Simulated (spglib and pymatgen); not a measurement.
The cell below is in an arbitrary setting: basis, origin, orientation and order of atoms are not standard.

```yaml
crystal:
  lattice:
    - [2.73008, 1.57668, 0.00000]
    - [2.73008, -1.57668, 0.00000]
    - [0.04697, 0.00000, -4.66278]
  atoms:
    - { symbol: H, position: [0.81131, 0.48579, 0.91695] }
    - { symbol: H, position: [0.47589, 0.15037, 0.77403] }
    - { symbol: Ni, position: [0.12583, 0.83585, 0.34549] }
    - { symbol: O, position: [0.45983, 0.16651, 0.56579] }
    - { symbol: O, position: [0.79517, 0.50185, 0.12519] }
```

**Question.** What is the symmetry of this crystal? Give space group, standard cell and sites.

**Answer.** Monoclinic, point group 2, Pearson symbol mS10; the primitive cell holds 5 atoms. Sites, in one of the equivalent choices of origin:

Space group C2 (No. 5); a = 5.4602 Å, b = 3.1534 Å, c = 4.6630 Å, α = γ = 90.00°, β = 90.58°

```
atom  site  symmetry       x       y       z
----  ----  --------  ------  ------  ------
Ni      2a         2  0.0000  0.9289  0.0000
H       4c         1  0.1677  0.4467  0.4285
O       4c         1  0.1677  0.4306  0.2203
```

Coordinates from mp-1275121 of the Materials Project (computed, not measured). (spglib and pymatgen; tolerance 0.01 Å.)
